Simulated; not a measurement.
**Sensitivity of a calculation on LiMn₃O₄F₂ (P1, 10 atoms in the cell) to its settings**

```yaml
crystal:
  lattice:
    - [5.10011, 0.00000, 0.00000]
    - [-2.43883, 4.60947, 0.00000]
    - [-0.37191, -2.72141, 4.69913]
  atoms:
    - { symbol: Li, position: [0.33805, 0.72053, 0.09369] }
    - { symbol: Mn, position: [0.86523, 0.70699, 0.55933], spin: 4.0 }
    - { symbol: Mn, position: [0.65474, 0.27107, 0.92392], spin: 4.0 }
    - { symbol: Mn, position: [0.17017, 0.33719, 0.48741], spin: 4.0 }
    - { symbol: O, position: [0.26879, 0.18191, 0.72184] }
    - { symbol: O, position: [0.02634, 0.49210, 0.26694] }
    - { symbol: O, position: [0.56819, 0.78206, 0.71998] }
    - { symbol: O, position: [0.92749, 0.48931, 0.75040] }
    - { symbol: F, position: [0.41599, 0.17449, 0.20533] }
    - { symbol: F, position: [0.76502, 0.84434, 0.27117] }
```
(The spins are starting values, not results.)

Base run A: the program with PBEsol, default PAW files made with PBE, self-consistent single point.

Its settings: basis.ecutwfc = 420 eV; kpoints.mp_grid.grid = 3 3 3; hamiltonian.xc = pbesol; hamiltonian.pseudopotentials = {kind: paw} (the program's default PAW files); magnetization.spin_polarized = true; scf.occupations.method = gaussian; scf.occupations.width = 0.05 eV.

The starting cell comes from a database of computed structures (which also holds hypothetical and non-ambient phases and stackings), without a prior relaxation at this level. Its lattice was rescaled by a random factor within 2.5 % of one. The magnetic order is the one reached from the typed start; others were not searched systematically. The program warned that, by what it read of turns of the moments, another magnetic order lies lower. In the base run, with a pressure of about -11 GPa the cell is away from its equilibrium volume at this level. The program's pressure includes its estimate of the finite-basis (Pulay) stress.

ΔF is the free energy per atom less that of run A. 

Run A gave: pressure (GPa) -11.13; largest force (eV/Å) 0.671; size of the net moment (μB/atom) 1.20; rough core time (s) 30.

Runs:
- B: scf.occupations.width: 0.05 eV → 0.8 eV
- C: parallel starting moments (0 0.2 0.2 0.2 0 0 0 0 0 0 μB)
- D: scf.mixing.algorithm: default (the program chose MSR1) → anderson; scf.mixing.beta: default → 0.05
- E: scf.algorithm: default → direct_min
- F: scf.mixing.algorithm: default (the program chose MSR1) → msr1

Task: What does run B change against A?

Result: The free energy falls by 34.8 meV/atom, the pressure goes from -11.13 to -11.27 GPa, the largest force goes from 0.671 to 0.641 eV/Å and the size of the net moment goes from 1.20 to 1.16 μB/atom.

| run | ΔF (meV/atom) | pressure (GPa) | largest force (eV/Å) | size of the net moment (μB/atom) | rough core time (s) |
|---|---|---|---|---|---|
| A | 0.00 | -11.13 | 0.671 | 1.20 | 30 |
| B | -34.8 | -11.27 | 0.641 | 1.16 | 40 |
| C | 0.00 | -11.13 | 0.671 | 1.20 | 10 |
| D | 0.00 | -11.13 | 0.671 | 1.20 | 40 |
| E | 0.00 | -11.13 | 0.671 | 1.20 | 100 |
| F | 0.00 | -11.13 | 0.671 | 1.20 | 30 |

Keys are those of the program.
